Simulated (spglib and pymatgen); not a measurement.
Space group P2₁ (No. 4); a = 5.556 Å, b = 5.602 Å, c = 8.112 Å, α = γ = 90.00°, β = 90.31°

```tsv
atom	site	symmetry	x	y	z
Na	2a	1	0.2552	0.4927	0.5020
Nd	2a	1	0.7597	0.0622	0.0014
Fe	2a	1	0.2486	0.0179	0.7413
W	2a	1	0.2569	0.0123	0.2620
O	2a	1	0.0494	0.2843	0.1905
O	2a	1	0.0238	0.3079	0.8076
O	2a	1	0.5388	0.2019	0.2777
O	2a	1	0.4333	0.7197	0.2828
O	2a	1	0.3392	0.9875	0.0118
O	2a	1	0.1687	0.0385	0.4826
```

Problem. List all atoms of the conventional cell.

Solution. 20 atoms, in fractional coordinates:

```json
[
 {"atom": "Na", "x": "0.2552", "y": "0.4927", "z": "0.5020"},
 {"atom": "Na", "x": "0.7448", "y": "0.9927", "z": "0.4980"},
 {"atom": "Nd", "x": "0.2403", "y": "0.5622", "z": "0.9986"},
 {"atom": "Nd", "x": "0.7597", "y": "0.0622", "z": "0.0014"},
 {"atom": "Fe", "x": "0.2486", "y": "0.0179", "z": "0.7413"},
 {"atom": "Fe", "x": "0.7514", "y": "0.5179", "z": "0.2587"},
 {"atom": "W", "x": "0.2569", "y": "0.0123", "z": "0.2620"},
 {"atom": "W", "x": "0.7431", "y": "0.5123", "z": "0.7380"},
 {"atom": "O", "x": "0.0494", "y": "0.2843", "z": "0.1905"},
 {"atom": "O", "x": "0.9506", "y": "0.7843", "z": "0.8095"},
 {"atom": "O", "x": "0.0238", "y": "0.3079", "z": "0.8076"},
 {"atom": "O", "x": "0.9762", "y": "0.8079", "z": "0.1924"},
 {"atom": "O", "x": "0.4612", "y": "0.7019", "z": "0.7223"},
 {"atom": "O", "x": "0.5388", "y": "0.2019", "z": "0.2777"},
 {"atom": "O", "x": "0.4333", "y": "0.7197", "z": "0.2828"},
 {"atom": "O", "x": "0.5667", "y": "0.2197", "z": "0.7172"},
 {"atom": "O", "x": "0.3392", "y": "0.9875", "z": "0.0118"},
 {"atom": "O", "x": "0.6608", "y": "0.4875", "z": "0.9882"},
 {"atom": "O", "x": "0.1687", "y": "0.0385", "z": "0.4826"},
 {"atom": "O", "x": "0.8313", "y": "0.5385", "z": "0.5174"}
]
```

The structure is the DFT-relaxed one (GGA, GGA+U or r2SCAN) of Materials Project entry mp-1189143. (spglib and pymatgen; tolerance 0.01 Å.)
